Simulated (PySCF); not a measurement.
Gas-phase reaction: 2 F2 + 2 CF → C2F6

Method: PySCF energies (xtb for GFN2) plus ideal-gas RRHO corrections (1 bar). † marks an energy on the PBE0/def2-TZVP geometry and frequencies; other levels use their own. 6-31G* has spherical d functions here. Open shells (unrestricted): CF (multiplicity 2); the rest are closed-shell singlets. GFN2 has no spin-polarisation term. Spin-orbit splitting is ignored; it lowers the true energy and changes the entropy of CF.

```
level              ΔH°(298 K), kJ
-----------------  --------------
GFN2-xTB                    -1857
HF/6-31G*                   -1781
M06-2X/def2-TZVP†      (withheld)
PBE/def2-TZVP†         (withheld)
PBE0/def2-SVP†              -1944
r2SCAN/def2-TZVP†      (withheld)
```

Task: Complete the blanks.

Result: 
- M06-2X/def2-TZVP†, ΔH°(298 K), kJ: -1898
- PBE/def2-TZVP†, ΔH°(298 K), kJ: -1804
- r2SCAN/def2-TZVP†, ΔH°(298 K), kJ: -1861
